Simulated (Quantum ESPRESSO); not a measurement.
## Quadrupole interaction in Ca2H3Br (changed cell)

```
Ca2BrH3
1.0
    3.86391     0.00000     0.00000
   -1.93196     3.34624     0.00000
    0.00000     0.00000     6.99060
Ca H Br
2 3 1
Direct
  0.66667   0.33333   0.18379
  0.33333   0.66667   0.81621
  0.66667   0.33333   0.85363
  0.33333   0.66667   0.14637
  0.00000   0.00000   0.00000
  0.00000   0.00000   0.50000
```
The cell was made here from a computed Materials Project entry: strained by +2 % along the unique axis and by -1 % across it, atoms relaxed (PBE without dispersion, pw.x of a modified build of Quantum ESPRESSO, symmetry kept). The parent is Ca2H3Br in P-3m1; whether this form has been observed was not checked. Stability against distortions was not tested.

Computed: field gradients by a PBE PAW density (pw.x of Quantum ESPRESSO, JTH datasets) with the all-electron reconstruction of Petrilli and co-workers, 30 Ha, k-mesh 7×7×4 through Γ.

```tsv
site	site symmetry	Vzz (a.u.)	η_Q	∣C_Q∣ (MHz)
Ca (atoms 1, 2)	3m	0.197	0.00	1.89 (⁴³Ca)
H1 (atoms 3, 4)	3m	under 0.02	–	under 0.013 (²H)
H2 (atom 5)	-3m	under 0.02	–	under 0.013 (²H)
Br (atom 6)	-3m	0.806	0.00	59.3 (⁷⁹Br)
```

Quadrupole moments taken as inputs (sizes, barn, from the tables of PySCF and pymatgen): ⁴³Ca 0.0408, ²H 0.00286, ⁷⁹Br 0.313.

Convention: |Vzz| is the largest principal value, η_Q = (Vxx − Vyy)/Vzz, |C_Q| = |eQVzz/h|. Cores are frozen. Against all-electron runs on small test molecules, this scheme's |Vzz| missed by −5 % on Br. Ca had no test against all-electron runs.
